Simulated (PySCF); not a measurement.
Si(F)2(Br)(Me) (CH₃BrF₂Si), SMILES C[Si](F)(F)Br.

The structure is a stationary point at PBE0-D3(BJ)/def2-SVP.

The numbers are results of TDA-PBE/def2-SVPD run with PySCF 2.14.0, not measurements.

Vertical excitations.  State labels are in the subgroup Cs.

```tsv
state	symmetry	energy (eV)	λ (nm)	f	main pairs
S1	A'	7.01	177	0.062	HOMO→LUMO 97 %
S2	A"	7.03	176	0.035	HOMO−1→LUMO 97 %
S3	A'	7.72	161	0.006	HOMO→LUMO+1 95 %
S4	A"	7.74	160	0.000	HOMO−1→LUMO+1 90 %
S5	A"	7.83	158	0.000	HOMO→LUMO+2 92 %
S6	A'	7.99	155	0.011	HOMO−1→LUMO+2 68 %, HOMO−2→LUMO 22 %
S7	A'	8.09	153	0.064	HOMO−2→LUMO 55 %, HOMO→LUMO+3 38 %
S8	A"	8.19	151	0.000	HOMO−1→LUMO+3 99 %
S9	A'	8.51	146	0.148	HOMO→LUMO+3 35 %, HOMO−2→LUMO+1 33 %, HOMO−1→LUMO+2 12 %, HOMO−2→LUMO 8 %
S10	A'	8.65	143	0.042	HOMO→LUMO+4 96 %
T1	A'	6.64	187	0	HOMO→LUMO 98 %
T2	A"	6.68	186	0	HOMO−1→LUMO 98 %
T3	A'	7.45	166	0	HOMO→LUMO+1 86 %
T4	A'	7.51	165	0	HOMO−1→LUMO+2 67 %, HOMO−2→LUMO 16 %, HOMO→LUMO+1 11 %
```
Triplets are in the Tamm–Dancoff approximation.
